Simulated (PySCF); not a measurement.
Gas-phase reaction: 2 InI₃ + F₂ ⇌ 2 InF + 3 I₂

Computed with PySCF and rigid-rotor harmonic-oscillator thermochemistry at 1 bar. † marks an energy on the PBE0/def2-TZVP geometry and frequencies. CCSD(T) freezes the core. All species are closed-shell singlets. B3LYP is the form with VWN-RPA correlation. I, In: scalar-relativistic def2 core potential, no spin-orbit coupling. CCSD(T) isn't extrapolated to the basis-set limit; its ΔH°(298 K) is 91.5 kJ in def2-SVP and 28.1 kJ in def2-TZVPP. The harmonic model lacks anharmonicity and excited electronic states, which grow with temperature; levels with a mode under 35 cm⁻¹ are left out. Soft modes under 120 cm⁻¹ make the harmonic entropy rough for InI₃.

ΔH° and ΔS° at 298 K: B3LYP/def2-TZVP† -86 kJ, 253 J/K; BLYP/def2-TZVP† -131 kJ, 253 J/K; CCSD(T)/def2-SVP† 91 kJ, 253 J/K; CCSD(T)/def2-TZVPP† 28 kJ, 253 J/K.

With the heat capacities included, give log10 K (1 bar) at 500, 1000, 1400, 2000, 2500 K from B3LYP/def2-TZVP†, BLYP/def2-TZVP†, CCSD(T)/def2-SVP†, CCSD(T)/def2-TZVPP†.


| T (K) | B3LYP/def2-TZVP† | BLYP/def2-TZVP† | CCSD(T)/def2-SVP† | CCSD(T)/def2-TZVPP† |
|---|---|---|---|---|
| 500 | 22.1 | 26.9 | 3.6 | 10.2 |
| 1000 | 17.3 | 19.7 | 8.1 | 11.4 |
| 1400 | 15.8 | 17.5 | 9.2 | 11.6 |
| 2000 | 14.6 | 15.8 | 10.0 | 11.7 |
| 2500 | 14.0 | 15.0 | 10.3 | 11.6 |
